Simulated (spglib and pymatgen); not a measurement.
Total pair distribution g(r) of the ideal crystal, all pairs weighted alike, broadened by a Gaussian of σ = 0.08 Å:

```
r (Å) | g(r)
      2.5 |  0.00
      2.6 |  0.05
      2.7 | ###### 0.95
      2.8 | ############################ 4.40
      2.9 | ############################## 4.69
      3.0 | ####### 1.14
      3.1 | ## 0.34
      3.2 | ##### 0.78
      3.3 | ##### 0.82
      3.4 | #### 0.67
      3.5 | ##### 0.85
      3.6 | ####### 1.08
      3.7 | ##### 0.82
      3.8 | ####### 1.02
      3.9 | ############## 2.14
      4.0 | ################ 2.44
      4.1 | ############## 2.22
      4.2 | ####### 1.09
      4.3 | ### 0.39
      4.4 | # 0.19
      4.5 | ### 0.48
      4.6 | ###### 0.90
      4.7 | ####### 1.08
      4.8 | ####### 1.14
      4.9 | ### 0.44
      5.0 | # 0.08
      5.1 | # 0.23
      5.2 | ### 0.52
      5.3 | ##### 0.82
      5.4 | ####### 1.05
      5.5 | ######### 1.33
      5.6 | ########## 1.58
      5.7 | ##### 0.76
      5.8 | ## 0.32
      5.9 | ##### 0.79
      6.0 | ######## 1.24
```

### Question
Pick the candidate that matches the pair distribution.
(A) CuTe2I, P2₁/c (No. 14), a = 8.6501 Å, b = 5.1447 Å, c = 13.1887 Å, α = γ = 90.00°, β = 115.29°
(B) TaTe4I, P-1 (No. 2), a = 6.7723 Å, b = 8.0793 Å, c = 8.9191 Å, α = 113.80°, β = 102.01°, γ = 101.08°
(C) TaTe5Pt, Cmcm (No. 63), a = 3.7724 Å, b = 14.0837 Å, c = 15.5483 Å, α = β = γ = 90.00°
(D) Bi2TeI, R-3m, hexagonal axes (No. 166), a = b = 4.4368 Å, c = 57.3983 Å, α = β = 90.00°, γ = 120.00°

### Answer
B, TaTe4I, P-1 (No. 2), a = 6.7723 Å, b = 8.0793 Å, c = 8.9191 Å, α = 113.80°, β = 102.01°, γ = 101.08°

Other candidates: TaTe5Pt, DFT-relaxed, Materials Project mp-14815; CuTe2I, DFT-relaxed, Materials Project mp-31037; Bi2TeI, DFT-relaxed, Materials Project mp-23435.

Structure: Materials Project mp-28691, relaxed with DFT. (spglib and pymatgen; tolerance 0.01 Å.)
